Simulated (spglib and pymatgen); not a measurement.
```yaml
crystal:
  lattice:
    - [-4.28517, 4.28517, 3.40985]
    - [4.28517, -4.28517, 3.40985]
    - [4.28517, 4.28517, -3.40985]
  atoms:
    - { symbol: In, position: [0.25000, 0.25000, 0.00000] }
    - { symbol: In, position: [0.75000, 0.75000, 0.00000] }
    - { symbol: Ga, position: [0.75000, 0.25000, 0.50000] }
    - { symbol: Ga, position: [0.25000, 0.75000, 0.50000] }
    - { symbol: Te, position: [0.67133, 0.17133, 0.84266] }
    - { symbol: Te, position: [0.32867, 0.82867, 0.15734] }
    - { symbol: Te, position: [0.17133, 0.32867, 0.50000] }
    - { symbol: Te, position: [0.82867, 0.67133, 0.50000] }
```

Problem. Give the reciprocal lattice vectors (with 2π) and the volume of the Brillouin zone.

Solution. rows in 1/Å:
```
0.0000  0.7331  0.9213
0.7331  0.0000  0.9213
0.7331  0.7331  0.0000
```

Zone volume 0.9904 Å⁻³.

Problem. Reduce the Γ-centred 6×6×6 Monkhorst–Pack mesh by symmetry and time reversal: how many points are left?

Solution. 30 of 216.

Coordinates from mp-20408 of the Materials Project (computed, not measured). Worked out with spglib and pymatgen to 0.01 Å.
